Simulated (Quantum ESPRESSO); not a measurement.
# A self-consistent single point of Ba (Im-3m, 1 atom in the cell) with Quantum ESPRESSO

Level of theory: PBE, PseudoDojo standard norm-conserving (PBE) pseudopotentials (plane waves; Quantum ESPRESSO).

This input was run:

```fortran
&control
    calculation = 'scf'
    prefix = 'pwscf'
    outdir = './tmp/'
    pseudo_dir = './'
    tprnfor = .true.
    tstress = .true.
/
&system
    ibrav = 0
    celldm(1) = 8.2951753733
    nat = 1
    ntyp = 1
    ecutwfc = 60
    occupations = 'smearing'
    smearing = 'fd'
    degauss = 0.0073499
/
&electrons
    conv_thr = 1.0d-9
    mixing_beta = 0.4
/
ATOMIC_SPECIES
Ba   137.3270  Ba.upf
CELL_PARAMETERS alat
  -0.5773502692     0.5773502692     0.5773502692
   0.5773502692    -0.5773502692     0.5773502692
   0.5773502692     0.5773502692    -0.5773502692
ATOMIC_POSITIONS crystal
Ba    0.0000000000    0.0000000000    0.0000000000
K_POINTS automatic
9 9 9  0 0 0
```

Output (repeated stretches shortened):

```
     Message from routine setup:
     using ibrav=0 with symmetry is DISCOURAGED, use correct ibrav instead
     G-vector sticks info
     --------------------
     sticks:   dense  smooth     PW     G-vecs:    dense   smooth      PW
     Sum        1247    1247    367                27547    27547    4417

     bravais-lattice index     =            0
     lattice parameter (alat)  =       8.2952  a.u.
     unit-cell volume          =     439.3947 (a.u.)^3
     number of atoms/cell      =            1
     number of atomic types    =            1
     number of electrons       =        10.00
     number of Kohn-Sham states=            9
     kinetic-energy cutoff     =      60.0000  Ry
     charge density cutoff     =     240.0000  Ry
     scf convergence threshold =      1.0E-09
     mixing beta               =       0.4000
     number of iterations used =            8  plain     mixing
     Exchange-correlation= PBE
                           (   1   4   3   4   0   0   0)

     crystal axes: (cart. coord. in units of alat)
               a(1) = (  -0.577350   0.577350   0.577350 )
               a(2) = (   0.577350  -0.577350   0.577350 )
               a(3) = (   0.577350   0.577350  -0.577350 )

     reciprocal axes: (cart. coord. in units 2 pi/alat)
               b(1) = (  0.000000  0.866025  0.866025 )
               b(2) = (  0.866025  0.000000  0.866025 )
               b(3) = (  0.866025  0.866025  0.000000 )

     ./Ba.upf
     Pseudo is Norm-conserving + core correction, Zval = 10.0
     Using radial grid of 1950 points,  8 beta functions with:

     atomic species   valence    mass     pseudopotential
     Ba               10.00   137.32700     Ba( 1.00)

     48 Sym. Ops., with inversion, found

   Cartesian axes

     site n.     atom                  positions (alat units)
         1        Ba     tau(   1) = (   0.0000000   0.0000000   0.0000000  )

     number of k points=    35  Fermi-Dirac smearing, width (Ry)=  0.0073
                       cart. coord. in units 2pi/alat
        k(    1) = (   0.0000000   0.0000000   0.0000000), wk =   0.0027435
        k(    2) = (   0.0962250   0.0962250   0.0000000), wk =   0.0329218
        k(    3) = (   0.1924501   0.1924501   0.0000000), wk =   0.0329218
   [... 32 lines left out ...]

     Dense  grid:    27547 G-vectors     FFT dimensions: (  45,  45,  45)

     Initial potential from superposition of free atoms

     starting charge       9.9834, renormalised to      10.0000

     Self-consistent Calculation

     iteration #  1     ecut=    60.00 Ry     beta= 0.40
     Davidson diagonalization with overlap
     ethr =  1.00E-02,  avg # of iterations =  7.3

     Threshold (ethr) on eigenvalues was too large:
     Diagonalizing with lowered threshold

     Davidson diagonalization with overlap
     c_bands:  1 eigenvalues not converged
     c_bands:  1 eigenvalues not converged
     c_bands:  1 eigenvalues not converged
     c_bands:  1 eigenvalues not converged
     c_bands:  1 eigenvalues not converged
     ethr =  8.32E-06,  avg # of iterations = 14.1

     total energy              =     -55.99817255 Ry
     estimated scf accuracy    <       0.00084182 Ry

     iteration #  2     ecut=    60.00 Ry     beta= 0.40
     Davidson diagonalization with overlap
     ethr =  8.42E-06,  avg # of iterations =  1.5

     total energy              =     -55.99834731 Ry
     estimated scf accuracy    <       0.00030808 Ry

     iteration #  3     ecut=    60.00 Ry     beta= 0.40
     Davidson diagonalization with overlap
     ethr =  3.08E-06,  avg # of iterations =  2.5

     total energy              =     -55.99837963 Ry
     estimated scf accuracy    <       0.00000716 Ry

   [... 8 blocks of this kind left out ...]

     iteration # 12     ecut=    60.00 Ry     beta= 0.40
     Davidson diagonalization with overlap
     ethr =  6.80E-11,  avg # of iterations =  2.0

     total energy              =     -55.99838837 Ry
     estimated scf accuracy    <          1.9E-09 Ry

     iteration # 13     ecut=    60.00 Ry     beta= 0.40
     Davidson diagonalization with overlap
     ethr =  1.95E-11,  avg # of iterations =  3.5

     End of self-consistent calculation

          k = 0.0000 0.0000 0.0000 (  3463 PWs)   bands (ev):

   -23.3139  -8.2718  -8.2718  -8.2718   2.9061   7.4349   7.4349   7.4350
     8.7933

          k = 0.0962 0.0962 0.0000 (  3465 PWs)   bands (ev):

   -23.3096  -8.3231  -8.2878  -8.2721   3.1255   7.2516   7.3086   7.6484
     8.5163

   [... 33 blocks of this kind left out ...]

     the Fermi energy is     5.6480 ev

!    total energy              =     -55.99838838 Ry
     estimated scf accuracy    <          2.9E-10 Ry
     smearing contrib. (-TS)   =      -0.00337084 Ry
     internal energy E=F+TS    =     -55.99501754 Ry

     The total energy is F=E-TS. E is the sum of the following terms:
     one-electron contribution =     -13.74385356 Ry
     hartree contribution      =       8.78854425 Ry
     xc contribution           =     -13.04571199 Ry
     ewald contribution        =     -37.99399623 Ry

     convergence has been achieved in  13 iterations

     Forces acting on atoms (cartesian axes, Ry/au):

     atom    1 type  1   force =     0.00000000    0.00000000    0.00000000

     Total force =     0.000000     Total SCF correction =     0.000000

          total   stress  (Ry/bohr**3)                   (kbar)     P=       -2.18
  -0.00001482  -0.00000000  -0.00000000           -2.18       -0.00       -0.00
  -0.00000000  -0.00001482  -0.00000000           -0.00       -2.18       -0.00
  -0.00000000  -0.00000000  -0.00001482           -0.00       -0.00       -2.18

   JOB DONE.
```

The run converged in 13 iterations.

The starting cell has typed, rounded lattice constants, without a prior relaxation at this level. Its lattice was rescaled by a random factor within 2.5 % of one.
